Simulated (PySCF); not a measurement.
Gas-phase reaction: 4 S6 = 3 S8

Computed with PySCF and rigid-rotor harmonic-oscillator thermochemistry at 1 bar. † marks an energy on the PBE0/def2-TZVP geometry and frequencies; other levels use their own. 6-31G* has spherical d functions here. All species are closed-shell singlets. B3LYP is the form with VWN-RPA correlation.

ωB97M-V/def2-TZVP† gives ΔH°(298 K) = -96 kJ.

Task: What do LDA/def2-TZVP†, HF/6-31G*, B3LYP/6-31G* give?

Result: LDA/def2-TZVP†: -172 kJ; HF/6-31G*: -90 kJ; B3LYP/6-31G*: -161 kJ. For scale, ΔH°(298 K) is -96 kJ at this level, -99 kJ at ωB97X-V/def2-TZVP†, and runs from -172 to -70 kJ over the 18 levels computed.
